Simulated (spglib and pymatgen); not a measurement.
SrV6O11 structure problem

A powder of SrV6O11 is hexagonal.

Simulated powder pattern, Ag Kα, λ = 0.560885 Å (kinematic, ideal powder, no thermal factors, no anomalous dispersion; the 18 strongest lines at most, above 1 %, up to 2θ = 30°):

```
2θ (°)  I/Imax (%)
------  ----------
9.59            27
10.89           47
11.48           95
11.90          100
13.47           59
14.51           48
18.92          9.8
19.18           84
19.26           10
19.27           56
19.53           24
21.88           57
23.94           11
24.77           20
26.55           15
29.25           18
29.31           15
29.49           13
```

**Question.** What lattice and cell parameters give these lines?

**Answer.** Centring P, a = b = 5.911 Å, c = 13.413 Å, α = β = 90.00°, γ = 120.00°. Lines: 9.59° (0004), 10.89° (1 1 -2 0), 11.48° (1 0 -1 4), 11.90° (1 1 -2 2), 13.47° (2 0 -2 2), 14.51° (2 0 -2 3), 18.92° (3 0 -3 0), 19.18° (2 0 -2 6), 19.26° (0008), 19.27° (2 1 -3 4), 19.53° (3 0 -3 2), 21.88° (2 2 -4 0), 23.94° (2 2 -4 4), 24.77° (3 1 -4 4), 26.55° (1 1 -2 10), 29.25° (4 0 -4 6), 29.31° (2 2 -4 8), 29.49° (4 1 -5 2). The structure behind the pattern has space group P6₃/mmc (No. 194); the lines alone need not fix it.

The structure is the DFT-relaxed one (GGA, GGA+U or r2SCAN) of Materials Project entry mp-16924. By spglib and pymatgen, symprec 0.01 Å.
